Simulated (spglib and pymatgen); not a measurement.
An unreduced description of a crystal follows.

```cif
data_Er8S16Yb4
_chemical_formula_sum 'Er8 S16 Yb4'
_space_group_name_H-M_alt 'P 1'
_space_group_IT_number 1
_cell_length_a 18.73799
_cell_length_b 13.04411
_cell_length_c 13.60327
_cell_angle_alpha 16.485
_cell_angle_beta 127.522
_cell_angle_gamma 134.117
loop_
_space_group_symop_operation_xyz
  'x, y, z'
loop_
_atom_site_label
_atom_site_type_symbol
_atom_site_fract_x
_atom_site_fract_y
_atom_site_fract_z
_atom_site_occupancy
Er1 Er 0.53396 0.89713 0.97625 1
Er2 Er 0.28828 0.02424 0.72193 1
Er3 Er 0.57312 0.59392 0.93709 1
Er4 Er 0.78828 0.69168 0.22193 1
Er5 Er 0.03396 0.80151 0.47625 1
Er6 Er 0.07312 0.26136 0.43709 1
Er7 Er 0.82744 0.38847 0.18277 1
Er8 Er 0.32744 0.48409 0.68277 1
S1 S 0.71005 0.56823 0.80016 1
S2 S 0.39762 0.06263 0.61259 1
S3 S 0.89762 0.09065 0.11259 1
S4 S 0.64656 0.94228 0.86365 1
S5 S 0.14656 0.20676 0.36365 1
S6 S 0.71484 0.34332 0.29537 1
S7 S 0.65135 0.71737 0.35886 1
S8 S 0.15135 0.45083 0.85886 1
S9 S 0.43725 0.88122 0.57296 1
S10 S 0.96378 0.22297 0.54643 1
S11 S 0.42415 0.85502 0.08606 1
S12 S 0.46378 0.19495 0.04643 1
S13 S 0.21005 0.83477 0.30016 1
S14 S 0.21484 0.07884 0.79537 1
S15 S 0.92415 0.40438 0.58606 1
S16 S 0.93725 0.43058 0.07296 1
Yb1 Yb 0.05022 0.04906 0.95999 1
Yb2 Yb 0.31118 0.23654 0.19903 1
Yb3 Yb 0.81118 0.57098 0.69903 1
Yb4 Yb 0.55022 0.71462 0.45999 1
```

Task: Reduce this cell to its standard setting and name the space group.

Result: Orthorhombic, point group mmm, Pearson symbol oP28; the primitive cell holds 28 atoms. Sites, in one of the equivalent choices of origin:

Space group Pnma (No. 62); a = 12.8866 Å, b = 3.8601 Å, c = 13.0441 Å, α = β = γ = 90.00°

```csv
atom,site,symmetry,x,y,z
Yb,4c,.m.,0.1305,0.2500,0.4172
Er,4c,.m.,0.1076,0.7500,0.0837
Er,4c,.m.,0.3533,0.2500,0.2022
S,4c,.m.,0.0293,0.2500,0.6167
S,4c,.m.,0.2169,0.7500,0.2640
S,4c,.m.,0.4659,0.2500,0.3822
S,4c,.m.,0.2435,0.2500,0.0247
```

The structure is the DFT-relaxed one (GGA, GGA+U or r2SCAN) of Materials Project entry mp-865865. Analysis: spglib and pymatgen, 0.01 Å.
